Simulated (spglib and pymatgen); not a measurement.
Simulated powder pattern, Cu Kα, λ = 1.54184 Å (kinematic, ideal powder, no thermal factors, no anomalous dispersion; the 14 strongest lines at most, above 1 %, up to 2θ = 90°):

| 2θ (°) | I/Imax (%) |
|---|---|
| 23.72 | 20 |
| 26.86 | 36 |
| 28.68 | 79 |
| 28.92 | 33 |
| 29.72 | 52 |
| 31.44 | 24 |
| 33.82 | 27 |
| 41.01 | 57 |
| 41.19 | 100 |
| 50.96 | 18 |
| 54.17 | 16 |
| 56.17 | 19 |
| 58.40 | 17 |
| 74.83 | 19 |

### Question
To which candidate does the pattern belong?
(A) Zn3P2, Ia-3 (No. 206), a = b = c = 11.3394 Å, α = β = γ = 90.00°
(B) Cd3P2, P4₂/nmc, origin choice 1 (No. 137), a = b = 8.8026 Å, c = 12.3496 Å, α = β = γ = 90.00°
(C) ZnP2, P2₁/c (No. 14), a = 8.8076 Å, b = 7.2561 Å, c = 7.5272 Å, α = γ = 90.00°, β = 102.36°
(D) Cd3P2, Ia-3 (No. 206), a = b = c = 12.5172 Å, α = β = γ = 90.00°

### Answer
B, Cd3P2, P4₂/nmc, origin choice 1 (No. 137), a = b = 8.8026 Å, c = 12.3496 Å, α = β = γ = 90.00°

Other candidates: Zn3P2, DFT-relaxed, Materials Project mp-1197170; Cd3P2, DFT-relaxed, Materials Project mp-1197202; ZnP2, DFT-relaxed, Materials Project mp-1392.

Coordinates from mp-2441 of the Materials Project (computed, not measured). Analysis: spglib and pymatgen, 0.01 Å.
